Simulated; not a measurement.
One base run on CaBi2 (Fd-3m, 6 atoms in the cell) and variants with one or two settings moved

```xyz
6
Lattice="0.0000 4.5746 4.5746 4.5746 0.0000 4.5746 4.5746 4.5746 0.0000" Properties=species:S:1:pos:R:3 pbc="T T T"
Bi     1.1437     1.1437     1.1437
Bi     1.1437     3.4310     3.4310
Bi     3.4310     1.1437     3.4310
Bi     3.4310     3.4310     1.1437
Ca     6.8620     6.8620     6.8620
Ca     4.5746     4.5746     4.5746
```

Base run A: PBE run with an electronic-structure code, self-consistent single point.

Its settings: basis.ecutwfc = 420 eV; kpoints.mp_grid.grid = 8 8 8; hamiltonian.xc = pbe; hamiltonian.pseudopotentials = {kind: paw} (the program's default PAW files); scf.occupations.method = methfessel_paxton; scf.occupations.width = 0.1 eV.

The starting cell was generated: these elements placed on a structure prototype, without a prior relaxation; it need not be a known phase or ordering of this composition. Its lattice was rescaled by a random factor within 2.5 % of one. In the base run, with a pressure of about 4 GPa the cell is away from its equilibrium volume at this level. The program's pressure includes its estimate of the finite-basis (Pulay) stress.

ΔF is the free energy per atom less that of run A. 

Run A gave: pressure (GPa) 3.69; k-points 29; valence electrons 80; rough core time (s) 10.

Runs:
- B: crystal.symmetry.detect: default → false
- C: kpoints.mp_grid.grid: 8 8 8 → 10 10 10; scf.occupations.width: 0.1 eV → 0.3 eV
- D: scf.occupations.method: methfessel_paxton → cold; scf.occupations.width: 0.1 eV → 0.2 eV
- E: kpoints.mp_grid.grid: 8 8 8 → 6 6 6
- F: 2 x 1 x 1 supercell, mesh divided to match; kpoints.mp_grid.grid: 8 8 8 → 4 8 8
- G: scf.mixing.algorithm: default (the program chose MSR1) → anderson; scf.mixing.beta: default → 0.9
- H: scf.mixing.algorithm: default (the program chose MSR1) → broyden; scf.mixing.ndim: default → 2
- I: scf.mixing.preconditioner: default (the program chose Kerker) → kerker; scf.mixing.q_tf: default → 3

**Question.** What does run E change against A?

**Answer.** The free energy goes up by 20.1 meV/atom and the pressure hardly changes (3.69 to 3.72 GPa).

**Question.** What does run C change against A?

**Answer.** The free energy goes down by 10.3 meV/atom and the pressure hardly changes (3.69 to 3.65 GPa).

```
run  ΔF (meV/atom)  pressure (GPa)  k-points  valence electrons  rough core time (s)
---  -------------  --------------  --------  -----------------  -------------------
A             0.00            3.69        29                 80                   10
B             0.00            3.69       260                 80                  100
C            -10.3            3.65        47                 80                   20
D             0.14            3.71        29                 80                   20
E             20.1            3.72        16                 80                   10
F             0.00            3.69        35                160                   70
G             0.00            3.69        29                 80                   20
H             0.00            3.69        29                 80                   20
I             0.00            3.69        29                 80                   20
```

Keys are those of the program.
